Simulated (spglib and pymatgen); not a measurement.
# SmCdGa structure problem

```
CELL_PARAMETERS angstrom
      7.32683     0.00000     0.00000
     -3.66342     6.34522     0.00000
      0.00000     0.00000     4.44271
ATOMIC_POSITIONS crystal
  Sm 0.42164 0.42164 0.50000
  Sm 0.00000 0.57836 0.50000
  Sm 0.57836 0.00000 0.50000
  Cd 0.75194 0.75194 0.00000
  Cd 0.00000 0.24806 0.00000
  Cd 0.24806 0.00000 0.00000
  Ga 0.66667 0.33333 0.00000
  Ga 0.33333 0.66667 0.00000
  Ga 0.00000 0.00000 0.50000
```

Question: Write the same structure as an XYZ file.

Answer: 
```xyz
9
Lattice="7.3268 0.0000 0.0000 -3.6634 6.3452 0.0000 0.0000 0.0000 4.4427" Properties=species:S:1:pos:R:3 pbc="T T T"
Sm     1.5446     2.6754     2.2214
Sm    -2.1188     3.6698     2.2214
Sm     4.2375     0.0000     2.2214
Cd     2.7547     4.7712     0.0000
Cd    -0.9087     1.5740     0.0000
Cd     1.8175     0.0000     0.0000
Ga     3.6634     2.1151     0.0000
Ga     0.0000     4.2301     0.0000
Ga     0.0000     0.0000     2.2214
```

Coordinates from mp-1095197 of the Materials Project (computed, not measured). Analysis: spglib and pymatgen, 0.01 Å.
